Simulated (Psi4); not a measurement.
HCl2Ge, charge +1, singlet, at a GFN2-xTB geometry (a state made from the parent by changing its charge); Psi4 with HF/def2-SVP.

Psi4 was given this input:
```
memory 2 GB

molecule {
1 1
Cl   -0.52926853   -1.75353596    0.00950128
Ge    0.51023595    0.00349385    0.01673165
Cl   -0.55166456    1.74622465   -0.03833428
H     2.04831220    0.01248926   -0.04525172
}

set {
  basis def2-svp
}

energy('scf')
print_variables()
```

Task: What does Psi4 print? Leave out banner, timings and long lists.

Result: 
```
   => Loading Basis Set <=

    Name: DEF2-SVP
    Role: ORBITAL
    Keyword: BASIS

         ---------------------------------------------------------
                                   SCF
               by Justin Turney, Rob Parrish, Andy Simmonett
                          and Daniel G. A. Smith
                              RHF Reference
         ---------------------------------------------------------

  ==> Geometry <==

    Molecular point group: c1
    Full point group: C1

    Geometry (in Angstrom), charge = 1, multiplicity = 1:

       Center              X                  Y                   Z               Mass
    ------------   -----------------  -----------------  -----------------  -----------------
         CL          -0.542954163579    -1.753640803781     0.008238322274    34.968852682000
         GE           0.496550316421     0.003389006219     0.015468692274    73.921177761000
         CL          -0.565350193579     1.746119806219    -0.039597237726    34.968852682000
         H            2.034626566421     0.012384416219    -0.046514677726     1.007825032230

  Running in c1 symmetry.

  Rotational constants: A =      0.38388  B =      0.07870  C =      0.06531 [cm^-1]
  Rotational constants: A =  11508.34934  B =   2359.22303  C =   1958.01865 [MHz]
  Nuclear repulsion =  342.469537153527369

  Charge       = 1
  Multiplicity = 1
  Electrons    = 66
  Nalpha       = 33
  Nbeta        = 33

  ==> Algorithm <==

  SCF Algorithm Type is DF.
  DIIS enabled.
  MOM disabled.
  Fractional occupation disabled.
  Guess Type is SAD.
  Energy threshold   = 1.00e-06
  Density threshold  = 1.00e-06
  Integral threshold = 1.00e-12

  ==> Primary Basis <==

  Basis Set: DEF2-SVP
    Blend: DEF2-SVP
    Number of shells: 31
    Number of basis functions: 73
    Number of Cartesian functions: 78
    Spherical Harmonics?: true
    Max angular momentum: 2

   => Loading Basis Set <=

    Name: (DEF2-SVP AUX)
    Role: JKFIT
    Keyword: DF_BASIS_SCF

  ==> Integral Setup <==

  SCF_SUBTYPE=INCORE selected. In-core MEM_DF algorithm will be used.
  Using in-core AOs.

  ==> MemDFJK: Density-Fitted J/K Matrices <==

    J tasked:                   Yes
    K tasked:                   Yes
    wK tasked:                   No
    Algorithm:                 Core
    Schwarz Cutoff:           1E-12
    Mask sparsity (%):       3.7906
    Fitting Condition:        1E-10

   => Auxiliary Basis Set <=

  Basis Set: (DEF2-SVP AUX)
    Blend: DEF2-UNIVERSAL-JKFIT
    Number of shells: 142
    Number of basis functions: 540
    Number of Cartesian functions: 701
    Spherical Harmonics?: true
    Max angular momentum: 5

  Minimum eigenvalue in the overlap matrix is 2.1541180194E-02.
  Reciprocal condition number of the overlap matrix is 6.2631251043E-03.
    Using symmetric orthogonalization.

  ==> Pre-Iterations <==

  SCF Guess: Superposition of Atomic Densities via on-the-fly atomic UHF (no occupation information).

   -------------------------
    Irrep   Nso     Nmo
   -------------------------
     A         73      73
   -------------------------
    Total      73      73
   -------------------------

  ==> Iterations <==

                           Total Energy        Delta E     RMS |[F,P]|

   @DF-RHF iter SAD: -2990.52483016812312   -2.99052e+03   0.00000e+00
   @DF-RHF iter   1: -2993.26919872329972   -2.74437e+00   2.74966e-02 DIIS/ADIIS
   @DF-RHF iter   2: -2993.76638454220483   -4.97186e-01   2.08010e-02 DIIS/ADIIS
   @DF-RHF iter   3: -2994.15914898845722   -3.92764e-01   1.29128e-03 DIIS/ADIIS
   @DF-RHF iter   4: -2994.16215999602582   -3.01101e-03   1.45742e-04 DIIS/ADIIS
   @DF-RHF iter   5: -2994.16232103577067   -1.61040e-04   5.09382e-05 DIIS
   @DF-RHF iter   6: -2994.16234929520760   -2.82594e-05   1.96540e-05 DIIS
   @DF-RHF iter   7: -2994.16235306586259   -3.77065e-06   5.43239e-06 DIIS
   @DF-RHF iter   8: -2994.16235327727554   -2.11413e-07   1.16774e-06 DIIS
   @DF-RHF iter   9: -2994.16235328849280   -1.12173e-08   2.30410e-07 DIIS
  Energy and wave function converged.

  ==> Post-Iterations <==

    Orbital Energies [Eh]
    ---------------------

    Doubly Occupied:

       1A   -405.557066     2A   -105.051036     3A   -105.051005
       4A    -52.482548     5A    -46.585753     6A    -46.582669
       7A    -46.581939     8A    -10.814423     9A    -10.814418
      10A     -8.288723    11A     -8.288720    12A     -8.285526
      13A     -8.285522    14A     -8.285095    15A     -8.285092
      16A     -7.541912    17A     -5.523444    18A     -5.518609
      19A     -5.515201    20A     -1.998156    21A     -1.995690
      22A     -1.991266    23A     -1.989726    24A     -1.988266
      25A     -1.363277    26A     -1.332281    27A     -0.950941
      28A     -0.795723    29A     -0.784457    30A     -0.734320
      31A     -0.703467    32A     -0.701800    33A     -0.696694

    Virtual:

      34A     -0.213467    35A     -0.146617    36A     -0.056547
      37A      0.008448    38A      0.022828    39A      0.198080
      40A      0.205963    41A      0.218116    42A      0.261402
      43A      0.279726    44A      0.334773    45A      0.390979
      46A      0.434498    47A      0.564746    48A      0.626967
      49A      0.644375    50A      0.784526    51A      0.788727
      52A      0.789365    53A      0.802664    54A      0.810200
      55A      0.833981    56A      0.858005    57A      0.866007
      58A      0.956108    59A      0.975841    60A      0.989922
      61A      1.018343    62A      1.024302    63A      1.215069
      64A      1.358197    65A      1.360381    66A      1.536760
      67A      1.637468    68A      1.910779    69A      2.439076
      70A      2.463719    71A      2.514908    72A      2.650428
      73A      2.714705

    Final Occupation by Irrep:
              A
    DOCC [    33 ]
    NA   [    33 ]
    NB   [    33 ]

  @DF-RHF Final Energy: -2994.16235328849280

   => Energetics <=

    Nuclear Repulsion Energy =            342.4695371535273694
    One-Electron Energy =               -4830.5342194975019083
    Two-Electron Energy =                1493.9023290554816867
    Total Energy =                      -2994.1623532884932501

Computation Completed

Properties will be evaluated at   0.000000,   0.000000,   0.000000 [a0]

Properties computed using the SCF density matrix

 Multipole Moments:

 ------------------------------------------------------------------------------------
     Multipole            Electronic (a.u.)      Nuclear  (a.u.)        Total (a.u.)
 ------------------------------------------------------------------------------------

 L = 1.  Multiply by 2.5417464519 to convert [e a0] to [Debye]
 Dipole X            :          2.7592418           -1.7327605            1.0264812
 Dipole Y            :          0.0205085           -0.0132741            0.0072344
 Dipole Z            :          0.2086019           -0.1599050            0.0486969
 Magnitude           :                                                    1.0276612

 ------------------------------------------------------------------------------------

  Variable Map:
  ----------------------------------------------------------------------------
  "CURRENT ENERGY"           =>   -2994.162353288493
  "CURRENT REFERENCE ENERGY" =>   -2994.162353288493
  "DD SOLVATION ENERGY"      =>       0.000000000000
  "HF KINETIC ENERGY"        =>    2994.039558712021
  "HF POTENTIAL ENERGY"      =>   -5988.201912000514
  "HF TOTAL ENERGY"          =>   -2994.162353288493
  "HF VIRIAL RATIO"          =>       2.000041013011
  "NUCLEAR REPULSION ENERGY" =>     342.469537153527
  "ONE-ELECTRON ENERGY"      =>   -4830.534219497502
  "PCM POLARIZATION ENERGY"  =>       0.000000000000
  "PE ENERGY"                =>       0.000000000000
  "SCF ITERATION ENERGY"     =>   -2994.162353288493
  "SCF ITERATIONS"           =>       9.000000000000
  "SCF TOTAL ENERGY"         =>   -2994.162353288493
  "TWO-ELECTRON ENERGY"      =>    1493.902329055482

  Array Variable Map:
  ----------------------------------------------------------------------------
  "CURRENT DIPOLE"           =>       1.026481234586 ... 0.048696912767 1 by 3
  "SCF DIPOLE"               =>       1.026481234586 ... 0.048696912767 1 by 3
  "SCF TOTAL ENERGIES"       =>   -2990.524830168123 ... -2994.162353288493 1 by 10
```
